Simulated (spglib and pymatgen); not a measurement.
# NaYb$_{3}$GeS$_{7}$: a form to analyse

A powder of NaYb3GeS7 is hexagonal.

Simulated powder pattern, Fe Kα, λ = 1.93735 Å (kinematic, ideal powder, no thermal factors, no anomalous dispersion; the 18 strongest lines at most, above 1 %, up to 2θ = 90°):

| 2θ (°) | I/Imax (%) |
|---|---|
| 22.67 | 18 |
| 26.13 | 29 |
| 29.35 | 20 |
| 32.21 | 100 |
| 34.80 | 23 |
| 37.53 | 24 |
| 44.08 | 25 |
| 46.09 | 37 |
| 46.30 | 33 |
| 48.09 | 17 |
| 51.96 | 20 |
| 52.10 | 23 |
| 60.89 | 18 |
| 62.42 | 11 |
| 62.55 | 12 |
| 64.39 | 19 |
| 65.68 | 21 |
| 89.93 | 12 |

**Question.** What lattice and cell parameters give these lines?

**Answer.** Centring P, a = b = 9.8972 Å, c = 6.0231 Å, α = β = 90.00°, γ = 120.00°. Lines: 22.67° (1 0 -1 1), 26.13° (2 0 -2 0), 29.35° (1 1 -2 1), 32.21° (2 0 -2 1), 34.80° (1 2 -3 0)+(2 1 -3 0), 37.53° (0002), 44.08° (3 0 -3 1), 46.09° (2 2 -4 0), 46.30° (2 0 -2 2), 48.09° (1 3 -4 0)+(3 1 -4 0), 51.96° (3 1 -4 1)+(1 3 -4 1), 52.10° (1 2 -3 2)+(2 1 -3 2), 60.89° (2 2 -4 2), 62.42° (3 2 -5 1)+(2 3 -5 1), 62.55° (3 1 -4 2)+(1 3 -4 2), 64.39° (2 0 -2 3), 65.68° (1 4 -5 1)+(4 1 -5 1), 89.93° (5 1 -6 2)+(1 5 -6 2). The structure behind the pattern has space group P6₃ (No. 173); the lines alone need not fix it.

Structure: Materials Project mp-1190483, relaxed with DFT. (spglib and pymatgen; tolerance 0.01 Å.)
